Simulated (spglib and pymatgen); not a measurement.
## Ta6V3Ni3C2 in Imm2

```cif
data_C8Ni12Ta24V12
_chemical_formula_sum 'Ta24 V12 Ni12 C8'
_space_group_name_H-M_alt 'Imm2'
_space_group_IT_number 44
_space_group_name_Hall 'I 2 -2'
_cell_length_a 8.13070
_cell_length_b 8.15727
_cell_length_c 11.53604
_cell_angle_alpha 90.000
_cell_angle_beta 90.000
_cell_angle_gamma 90.000
loop_
_atom_site_label
_atom_site_type_symbol
_atom_site_symmetry_multiplicity
_atom_site_Wyckoff_symbol
_atom_site_fract_x
_atom_site_fract_y
_atom_site_fract_z
_atom_site_occupancy
Ta1 Ta 2 a 0.00000 0.00000 0.06770 1
Ta2 Ta 2 a 0.00000 0.00000 0.68880 1
Ta3 Ta 8 e 0.30980 0.31120 0.37390 1
Ta4 Ta 2 b 0.50000 0.00000 0.43930 1
Ta5 Ta 2 b 0.00000 0.50000 0.31550 1
Ta6 Ta 8 e 0.18940 0.31120 0.12410 1
V1 V 4 d 0.00000 0.24920 0.50570 1
V2 V 4 c 0.25840 0.00000 0.24970 1
V3 V 4 d 0.00000 0.16180 0.29430 1
Ni1 Ni 4 c 0.15520 0.00000 0.45400 1
Ni2 Ni 4 d 0.50000 0.15670 0.20230 1
Ni3 Ni 4 c 0.34050 0.00000 0.04480 1
C1 C 4 d 0.50000 0.24910 0.49930 1
C2 C 4 c 0.24960 0.50000 0.24840 1
```

Do the factor-group analysis of the Γ-point phonons.

Point group mm2, 28 atoms in the primitive cell, 84 modes. Γ = 26A1 + 14A2 + 22B1 + 22B2. Acoustic: A1 + B1 + B2. IR active: 25A1 + 21B1 + 21B2. Raman active: 25A1 + 14A2 + 21B1 + 21B2. Silent: none. (Labels as in phonopy's character tables, standard setting.)…

Coordinates from mp-1218112 of the Materials Project (computed, not measured). Worked out with spglib and pymatgen to 0.01 Å.
